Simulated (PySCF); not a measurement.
Gas-phase reaction: 2 GaH2Cl = GaH + GaCl2 + 3 H

Energies from PySCF (xtb for GFN2), thermal terms from the rigid-rotor harmonic-oscillator model, ideal gas at 1 bar. † marks an energy on the PBE0/def2-TZVP geometry and frequencies; other levels use their own. CCSD(T) freezes the core. Open shells (unrestricted): GaCl2 (multiplicity 2), H (multiplicity 2); the rest are closed-shell singlets. GFN2 has no spin-polarisation term. Ga: all electrons, no relativistic terms. GaH2Cl, GaH, GaCl2: computed as isolated molecules; such fragments, hydroxides, amides, oligomers or adducts are transient or little studied in the gas. CCSD(T) isn't extrapolated to the basis-set limit.

GFN2-xTB gives ΔH°(298 K) = 901 kJ.

Q: What do LDA/def2-TZVP†, ωB97M-V/def2-TZVP†, CCSD(T)/def2-TZVPP† give?

A: LDA/def2-TZVP†: 916 kJ; ωB97M-V/def2-TZVP†: 844 kJ; CCSD(T)/def2-TZVPP†: 857 kJ. For scale, ΔH°(298 K) is 901 kJ at this level, 844 kJ at ωB97M-V/def2-TZVP†, and runs from 660 to 916 kJ over the 20 levels computed († marks an energy on the PBE0/def2-TZVP geometry).
